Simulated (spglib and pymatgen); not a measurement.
```yaml
crystal:
  lattice:
    - [1.89460, 1.09384, 9.45575]
    - [-1.89460, 1.09384, 9.45575]
    - [0.00000, -2.18769, 9.45575]
  atoms:
    - { symbol: Dy, position: [0.21678, 0.21678, 0.21678] }
    - { symbol: Dy, position: [0.78322, 0.78322, 0.78322] }
    - { symbol: Cl, position: [0.38895, 0.38895, 0.38895] }
    - { symbol: Cl, position: [0.61105, 0.61105, 0.61105] }
    - { symbol: O, position: [0.13692, 0.13692, 0.13692] }
    - { symbol: O, position: [0.86308, 0.86308, 0.86308] }
```

Problem. Write the same structure as an XYZ file.

Solution. 
```xyz
6
Lattice="1.8946 1.0938 9.4557 -1.8946 1.0938 9.4557 0.0000 -2.1877 9.4557" Properties=species:S:1:pos:R:3 pbc="T T T"
Dy     0.0000     0.0000     6.1495
Dy     0.0000     0.0000    22.2178
Cl     0.0000     0.0000    11.0335
Cl     0.0000     0.0000    17.3337
O      0.0000     0.0000     3.8840
O      0.0000     0.0000    24.4832
```

Coordinates from mp-1178362 of the Materials Project (computed, not measured). Worked out with spglib and pymatgen to 0.01 Å.
